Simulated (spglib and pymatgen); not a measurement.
This cell was written in a non-standard basis with a shifted origin.

```cif
data_Cl5KNa4
_chemical_formula_sum 'Cl5 K1 Na4'
_space_group_name_H-M_alt 'P 1'
_space_group_IT_number 1
_cell_length_a 14.80926
_cell_length_b 29.32395
_cell_length_c 15.93863
_cell_angle_alpha 16.853
_cell_angle_beta 21.698
_cell_angle_gamma 8.087
loop_
_space_group_symop_operation_xyz
  'x, y, z'
loop_
_atom_site_label
_atom_site_type_symbol
_atom_site_fract_x
_atom_site_fract_y
_atom_site_fract_z
_atom_site_occupancy
Cl1 Cl 0.16490 0.82310 0.96450 1
Cl2 Cl 0.76356 0.62578 0.56316 1
Cl3 Cl 0.96423 0.22444 0.76383 1
Cl4 Cl 0.35881 0.43528 0.15841 1
Cl5 Cl 0.56965 0.01360 0.36925 1
K1 K 0.46423 0.22444 0.26383 1
Na1 Na 0.86113 0.43064 0.66073 1
Na2 Na 0.26253 0.62784 0.06213 1
Na3 Na 0.66593 0.82104 0.46553 1
Na4 Na 0.06733 0.01824 0.86693 1
```

Q: Reduce this cell to its standard setting and name the space group.

A: Tetragonal, point group 4/mmm, Pearson symbol tI20; the primitive cell holds 10 atoms. Sites, in one of the equivalent choices of origin:

Space group I4/mmm (No. 139); a = b = 4.1669 Å, c = 29.0264 Å, α = β = γ = 90.00°

| atom | site | symmetry | x | y | z |
|---|---|---|---|---|---|
| K | 2a | 4/mmm | 0.0000 | 0.0000 | 0.0000 |
| Na | 4e | 4mm | 0.0000 | 0.0000 | 0.3969 |
| Na | 4e | 4mm | 0.0000 | 0.0000 | 0.2017 |
| Cl | 4e | 4mm | 0.0000 | 0.0000 | 0.1054 |
| Cl | 2b | 4/mmm | 0.0000 | 0.0000 | 0.5000 |
| Cl | 4e | 4mm | 0.0000 | 0.0000 | 0.2993 |

Structure: Materials Project mp-1223376, relaxed with DFT. By spglib and pymatgen, symprec 0.01 Å.
